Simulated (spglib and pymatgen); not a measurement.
Cs₂CoS₂: one structure

```yaml
crystal:
  lattice:
    - [-3.69651, 6.95455, 3.12662]
    - [3.69651, -6.95455, 3.12662]
    - [3.69651, 6.95455, -3.12662]
  atoms:
    - { symbol: Cs, position: [0.85225, 0.33114, 0.18339] }
    - { symbol: Cs, position: [0.14775, 0.66886, 0.81661] }
    - { symbol: Cs, position: [0.64775, 0.83114, 0.47889] }
    - { symbol: Cs, position: [0.35225, 0.16886, 0.52111] }
    - { symbol: Co, position: [0.25000, 0.25000, 0.00000] }
    - { symbol: Co, position: [0.75000, 0.75000, 0.00000] }
    - { symbol: S, position: [0.58898, 0.33857, 0.92755] }
    - { symbol: S, position: [0.41102, 0.66143, 0.07245] }
    - { symbol: S, position: [0.91102, 0.83857, 0.74959] }
    - { symbol: S, position: [0.08898, 0.16143, 0.25041] }
```

Task: Compute the reciprocal basis b1, b2, b3 (a_i·b_j = 2π δ_ij).

Result: rows in 1/Å:
```
0.0000  0.4517  1.0048
0.8499  0.0000  1.0048
0.8499  0.4517  0.0000
```

Zone volume 0.7715 Å⁻³.

Task: Reduce the Γ-centred 10×10×10 Monkhorst–Pack mesh by symmetry and time reversal: how many points are left?

Result: 171 of 1000.

Task: Give a standard band path and its points in this reciprocal basis.

Result: This is not unique; one that fits is the path of Hinuma et al. (seekpath, lattice type oI3): Γ–X, X–F_0, Σ_0–Γ, Γ–Λ_0, G_0–X, Γ–R, R–W, W–S, S–Γ, Γ–T, T–W.

```json
[
 {"point": "Γ", "k1": "0.0000", "k2": "0.0000", "k3": "0.0000"},
 {"point": "X", "k1": "0.5000", "k2": "-0.5000", "k3": "0.5000"},
 {"point": "F_0", "k1": "0.3206", "k2": "-0.3206", "k3": "0.6794"},
 {"point": "Σ_0", "k1": "-0.3206", "k2": "0.3206", "k3": "0.3206"},
 {"point": "Λ_0", "k1": "0.3005", "k2": "0.3005", "k3": "-0.3005"},
 {"point": "G_0", "k1": "0.6995", "k2": "-0.3005", "k3": "0.3005"},
 {"point": "R", "k1": "0.0000", "k2": "0.5000", "k3": "0.0000"},
 {"point": "W", "k1": "0.2500", "k2": "0.2500", "k3": "0.2500"},
 {"point": "S", "k1": "0.5000", "k2": "0.0000", "k3": "0.0000"},
 {"point": "T", "k1": "0.0000", "k2": "0.0000", "k3": "0.5000"}
]
```

The structure is the DFT-relaxed one (GGA, GGA+U or r2SCAN) of Materials Project entry mp-561830. Worked out with spglib and pymatgen to 0.01 Å.
